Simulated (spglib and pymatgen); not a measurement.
Simulated powder pattern, Fe Kα, λ = 1.93735 Å (kinematic, ideal powder, no thermal factors, no anomalous dispersion; the 14 strongest lines at most, above 1 %, up to 2θ = 90°):

| 2θ (°) | I/Imax (%) |
|---|---|
| 22.77 | 47 |
| 25.85 | 34 |
| 32.11 | 97 |
| 32.17 | 78 |
| 32.66 | 74 |
| 33.81 | 100 |
| 46.50 | 33 |
| 52.12 | 26 |
| 53.14 | 48 |
| 57.32 | 40 |
| 58.41 | 45 |
| 60.10 | 42 |
| 64.49 | 32 |
| 82.90 | 32 |

### Question
Pick the candidate that matches the pattern.
A) RbZrMnF7, Cmcm (No. 63), a = 6.7737 Å, b = 11.1982 Å, c = 8.4241 Å, α = β = γ = 90.00°
B) RbZrCdF7, Cmcm (No. 63), a = 6.9402 Å, b = 11.3202 Å, c = 8.6705 Å, α = β = γ = 90.00°
C) RbCaZrF7, Cmcm (No. 63), a = 6.9919 Å, b = 11.3664 Å, c = 8.6623 Å, α = β = γ = 90.00°
D) RbCaHfF7, Cmcm (No. 63), a = 6.8587 Å, b = 11.0590 Å, c = 8.4997 Å, α = β = γ = 90.00°

### Answer
C, RbCaZrF7, Cmcm (No. 63), a = 6.9919 Å, b = 11.3664 Å, c = 8.6623 Å, α = β = γ = 90.00°

Other candidates: RbCaHfF7, DFT-relaxed, Materials Project mp-1209253; RbZrMnF7, DFT-relaxed, Materials Project mp-555669; RbZrCdF7, DFT-relaxed, Materials Project mp-558514.

Structure: Materials Project mp-1209261, relaxed with DFT. By spglib and pymatgen, symprec 0.01 Å.
